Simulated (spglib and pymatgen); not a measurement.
Film: NdNiSn, Pnma (No. 62), a = 7.4750 Å, b = 4.5774 Å, c = 7.6145 Å, α = β = γ = 90.00°.

Substrate: GaN, P6₃mc (No. 186), a = b = 3.1889 Å, c = 5.1924 Å, α = β = 90.00°, γ = 120.00°; face (100).

### Question
How well do low-index faces of NdNiSn match GaN (100)? Give a small common cell within about 3 % in length and 1 % in angle.

### Answer
This is not unique; one that fits is lattice matching after Zur and McGill, cells up to 250 Å², about 3 % in length and 1 % in angle, strain as put on the film; geometry alone, chemistry at the interface ignored.

```json
[
 {"film face": "(100)", "film meshes": "7", "substrate meshes": "15", "area (Å²)": "248.4", "side 1 (Å)": "15.90", "side 2 (Å)": "15.94", "angle (°)": "78.4", "strain 1 (%)": "+1.3", "strain 2 (%)": "+0.3"},
 {"film face": "(010)", "film meshes": "3", "substrate meshes": "10", "area (Å²)": "165.6", "side 1 (Å)": "10.38", "side 2 (Å)": "16.77", "angle (°)": "72.0", "strain 1 (%)": "-2.7", "strain 2 (%)": "-0.1"},
 {"film face": "(001)", "film meshes": "7", "substrate meshes": "15", "area (Å²)": "248.4", "side 1 (Å)": "15.90", "side 2 (Å)": "15.94", "angle (°)": "78.4", "strain 1 (%)": "+1.7", "strain 2 (%)": "+2.0"},
 {"film face": "(110)", "film meshes": "none", "substrate meshes": "–", "area (Å²)": "–", "side 1 (Å)": "–", "side 2 (Å)": "–", "angle (°)": "–", "strain 1 (%)": "–", "strain 2 (%)": "–"}
]
```

GaN: Structure: Materials Project mp-804, relaxed with DFT.

Structure: Materials Project mp-20490, relaxed with DFT. By spglib and pymatgen, symprec 0.01 Å.
